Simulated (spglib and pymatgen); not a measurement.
## K2WO4: a form to analyse

```yaml
crystal:
  lattice:
    - [6.18978, -3.05025, 0.00000]
    - [6.18978, 3.05025, 0.00000]
    - [-3.27653, 0.00000, 6.78881]
  atoms:
    - { symbol: K, position: [0.49249, 0.49249, 0.76707] }
    - { symbol: K, position: [0.50751, 0.50751, 0.23293] }
    - { symbol: K, position: [0.84460, 0.84460, 0.25122] }
    - { symbol: K, position: [0.15540, 0.15540, 0.74878] }
    - { symbol: W, position: [0.82419, 0.82419, 0.77240] }
    - { symbol: W, position: [0.17581, 0.17581, 0.22760] }
    - { symbol: O, position: [0.09673, 0.61847, 0.92451] }
    - { symbol: O, position: [0.90327, 0.38153, 0.07549] }
    - { symbol: O, position: [0.38153, 0.90327, 0.07549] }
    - { symbol: O, position: [0.61847, 0.09673, 0.92451] }
    - { symbol: O, position: [0.08707, 0.08707, 0.36252] }
    - { symbol: O, position: [0.91293, 0.91293, 0.63748] }
    - { symbol: O, position: [0.66632, 0.66632, 0.61371] }
    - { symbol: O, position: [0.33368, 0.33368, 0.38629] }
```

Question: Give it as an XYZ file.

Answer: 
```xyz
14
Lattice="6.1898 -3.0503 0.0000 6.1898 3.0503 0.0000 -3.2765 0.0000 6.7888" Properties=species:S:1:pos:R:3 pbc="T T T"
K      3.5835     0.0000     5.2075
K      5.5195     0.0000     1.5813
K      9.6326     0.0000     1.7055
K     -0.5296     0.0000     5.0833
W      7.6723     0.0000     5.2437
W      1.4307     0.0000     1.5451
O      1.3977     1.5914     6.2763
O      7.7053    -1.5914     0.5125
O      7.7053     1.5914     0.5125
O      1.3977    -1.5914     6.2763
O     -0.1099     0.0000     2.4611
O      9.2129     0.0000     4.3277
O      6.2379     0.0000     4.1664
O      2.8651     0.0000     2.6224
```

The structure is the DFT-relaxed one (GGA, GGA+U or r2SCAN) of Materials Project entry mp-18780. Worked out with spglib and pymatgen to 0.01 Å.
